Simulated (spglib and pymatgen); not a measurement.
Space group R-3, hexagonal axes (No. 148); a = 5.3779 Å, b = 5.3779 Å, c = 14.4392 Å, α = 90.00°, β = 90.00°, γ = 120.00°

| atom | site | symmetry | x | y | z |
|---|---|---|---|---|---|
| Mn | 6c | 3. | 0.0000 | 0.0000 | 0.3629 |
| Sn | 6c | 3. | 0.0000 | 0.0000 | 0.1508 |
| O | 18f | 1 | 0.3587 | 0.0411 | 0.0868 |

All Mn atoms are moved by 0.15 Å along [001], the rest is kept.

Q: What space group results, and how do the sites split?

A: Trigonal, point group 3 (order 3, from 6), Pearson symbol hR10. (No energy is implied.) Sites in one of the equivalent settings:

Space group R3, hexagonal axes (No. 146); a = 5.3779 Å, b = 5.3779 Å, c = 14.4392 Å, α = 90.00°, β = 90.00°, γ = 120.00°

```csv
atom,site,symmetry,x,y,z
Mn,3a,3.,0.0000,0.0000,0.6475
Mn,3a,3.,0.0000,0.0000,0.3733
Sn,3a,3.,0.0000,0.0000,0.8492
Sn,3a,3.,0.0000,0.0000,0.1508
O,9b,1,0.3079,0.2923,0.2465
O,9b,1,0.3587,0.0411,0.0868
```

Coordinates from mp-20569 of the Materials Project (computed, not measured). Analysis: spglib and pymatgen, 0.01 Å.
